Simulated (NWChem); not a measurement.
A series in which one site is exchanged, each optimised at PBE0/def2-SVP with NWChem, gas phase unless a solvent is named. Pople sets run with spherical d functions. Shieldings are non-relativistic GIAO values without spin-orbit effects.

A: [CH3][Ga]([Cl])[Cl] (CH3Cl2Ga; site = Ga)
B: CB(Cl)Cl (CH₃BCl₂; site = B)
C: [CH3][Sc]([Cl])[Cl] (CH3Cl2Sc; site = Sc)
D: [Cl][Al]([Cl])[CH3] (CH3AlCl2; site = Al)

Values for A:

```
Item                                                     Value
-------------------------------------------------------  -----
orbital gap (eV), PBE0/def2-SVP                           7.62
static polarisability, PBE0/def2-SVPD (bohr³)             67.7
13C shift against tetramethylsilane, B3LYP/6-31G* (ppm)    5.3
```

Task: How do these values change for the other members?

Result: 
```json
[
 {"change from A": "orbital gap (eV), PBE0/def2-SVP", "B": "+0.18", "C": "-2.51", "D": "+0.39"},
 {"change from A": "static polarisability, PBE0/def2-SVPD (bohr³)", "B": "-13.3", "C": "+8.0", "D": "-3.6"},
 {"change from A": "13C shift against tetramethylsilane, B3LYP/6-31G* (ppm)", "B": "+8.8", "C": "+50.6", "D": "-11.9"}
]
```
